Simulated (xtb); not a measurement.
Input for xtb: GFN1-xTB on CoH+, 2S+1 = 4, a spin state set in the input, which need not be the lowest, a point of a bond scan (R = 1.663 Å). Charge +1.

```
$ xtb mol.xyz --gfn 1 --sp --chrg 1 --uhf 3
2

Co     0.00000000     0.00000000     0.00000000
H      0.00000000     0.00000000     1.66322300
```

It printed:

```
[...]
           -------------------------------------------------
          |                Calculation Setup                |
           -------------------------------------------------



           -------------------------------------------------
          |                 G F N 1 - x T B                 |
           -------------------------------------------------

        Reference                      10.1021/acs.jctc.7b00118
      * Hamiltonian:
        H0-scaling (s, p, d)           1.850000    2.250000    2.000000
        zeta-weighting                 0.000000
      * Dispersion:
        s8                             2.400000
        a1                             0.630000
        a2                             5.000000
        s9                             0.000000
      * Repulsion:
        kExp                           1.500000
        rExp                           1.000000
      * Coulomb:
        alpha                          2.000000
        third order                    atomic
        anisotropic                    false
      * Halogen bond correction:
        rad-scale                      1.300000
        damping                        0.440000


          ...................................................
          :                      SETUP                      :
          :.................................................:
          :  # basis functions                  12          :
          :  # atomic orbitals                  11          :
          :  # shells                            5          :
          :  # electrons                         9          :
          :  # halogen bonds                     0          :
          :  max. iterations                   250          :
          :  Hamiltonian                  GFN1-xTB          :
          :  restarted?                      false          :
          :  GBSA solvation                  false          :
          :  PC potential                    false          :
          :  electronic temp.          300.0000000     K    :
          :  accuracy                    1.0000000          :
          :  -> integral cutoff          0.2500000E+02      :
          :  -> integral neglect         0.1000000E-07      :
          :  -> SCF convergence          0.1000000E-05 Eh   :
          :  -> wf. convergence          0.2000000E-04 e    :
          :  Broyden damping             0.4000000          :
          :  net charge                          1          :
          :  unpaired electrons                  3          :
          ...................................................

 iter      E             dE          RMSdq      gap      omega  full diag
   1     -3.2903319 -0.329033E+01  0.162E+01    4.80       0.0  T
   2     -3.2905795 -0.247585E-03  0.962E+00    4.90       1.0  T
   3     -3.2905713  0.822356E-05  0.261E-01    4.88       1.0  T
   4     -3.2905835 -0.122165E-04  0.458E-03    4.89      15.4  T
   5     -3.2905835 -0.327613E-08  0.297E-03    4.89      23.8  T
   6     -3.2905835 -0.262178E-09  0.232E-05    4.89    3050.3  T
   7     -3.2905835 -0.527578E-12  0.257E-08    4.89  100000.0  T

   *** convergence criteria satisfied after 7 iterations ***

         #    Occupation            Energy/Eh            Energy/eV
      -------------------------------------------------------------
         1        1.9998           -0.8157663             -22.1981
         2        1.5000           -0.8076273             -21.9767
         3        1.5000           -0.8076273             -21.9767
         4        1.5000           -0.8076273             -21.9767
         5        1.5000           -0.8076273             -21.9767
         6        1.0000           -0.7616484             -20.7255 (HOMO)
         7                         -0.5817745             -15.8309 (LUMO)
         8                         -0.5244678             -14.2715
         9                         -0.5244678             -14.2715
        10                         -0.3666640              -9.9774
        11                          0.0778551               2.1185
      -------------------------------------------------------------
                  HL-Gap            0.1798739 Eh            4.8946 eV
             Fermi-level           -0.7396693 Eh          -20.1274 eV

 SCC (total)                   0 d,  0 h,  0 min,  0.001 sec
 SCC setup                      ...        0 min,  0.000 sec (  6.611%)
 Dispersion                     ...        0 min,  0.000 sec (  3.090%)
 classical contributions        ...        0 min,  0.000 sec (  1.269%)
 integral evaluation            ...        0 min,  0.000 sec ( 22.012%)
 iterations                     ...        0 min,  0.001 sec ( 48.106%)
 molecular gradient             ...        0 min,  0.000 sec ( 10.680%)
 printout                       ...        0 min,  0.000 sec (  7.618%)

         :::::::::::::::::::::::::::::::::::::::::::::::::::::
         ::                     SUMMARY                     ::
         :::::::::::::::::::::::::::::::::::::::::::::::::::::
         :: total energy              -3.289619692490 Eh    ::
         :: gradient norm              0.009557978404 Eh/a0 ::
         :: HOMO-LUMO gap              4.894616894192 eV    ::
         ::.................................................::
         :: SCC energy                -3.290583484259 Eh    ::
         :: -> electrostatic           0.202934775819 Eh    ::
         :: repulsion energy           0.001155373015 Eh    ::
         :: dispersion energy         -0.000191581246 Eh    ::
         :: halogen bond corr.         0.000000000000 Eh    ::
         :: add. restraining           0.000000000000 Eh    ::
         :: total charge               1.000000000004 e     ::
         :::::::::::::::::::::::::::::::::::::::::::::::::::::

           -------------------------------------------------
          |                Property Printout                |
           -------------------------------------------------

    * Orbital Energies and Occupations

         #    Occupation            Energy/Eh            Energy/eV
      -------------------------------------------------------------
         1        1.9998           -0.8157663             -22.1981
         2        1.5000           -0.8076273             -21.9767
         3        1.5000           -0.8076273             -21.9767
         4        1.5000           -0.8076273             -21.9767
         5        1.5000           -0.8076273             -21.9767
         6        1.0000           -0.7616484             -20.7255 (HOMO)
         7                         -0.5817745             -15.8309 (LUMO)
         8                         -0.5244678             -14.2715
         9                         -0.5244678             -14.2715
        10                         -0.3666640              -9.9774
        11                          0.0778551               2.1185
      -------------------------------------------------------------
                  HL-Gap            0.1798739 Eh            4.8946 eV
             Fermi-level           -0.7396693 Eh          -20.1274 eV

  Mulliken/CM5 charges         n(s)   n(p)   n(d)
     1Co    0.81437  0.81063   0.087  0.290  7.809
     2H     0.18563  0.18937   0.814  0.000  0.000

Wiberg/Mayer (AO) data.
largest (>0.10) Wiberg bond orders for each atom

 ---------------------------------------------------------------------------
     #   Z sym  total        # sym  WBO       # sym  WBO       # sym  WBO
 ---------------------------------------------------------------------------
     1  27 Co   0.703 --     2 H    0.703
     2   1 H    0.703 --     1 Co   0.703
 ---------------------------------------------------------------------------

Topologies differ in total number of bonds
Note: The following floating-point exceptions are signalling: IEEE_DENORMAL
normal termination of xtb
Writing topology from bond orders to xtbtopo.mol

 dipole moment from electron density (au)
     X       Y       Z
   0.0000   0.0000  -0.1562  total (Debye):    0.397


           -------------------------------------------------
          | TOTAL ENERGY               -3.289619692490 Eh   |
          | GRADIENT NORM               0.009557978404 Eh/α |
          | HOMO-LUMO GAP               4.894616894192 eV   |
           -------------------------------------------------

------------------------------------------------------------------------
------------------------------------------------------------------------
 total:
 SCF:
```

The run finished.

Cost: roughly 0.03 core-seconds.
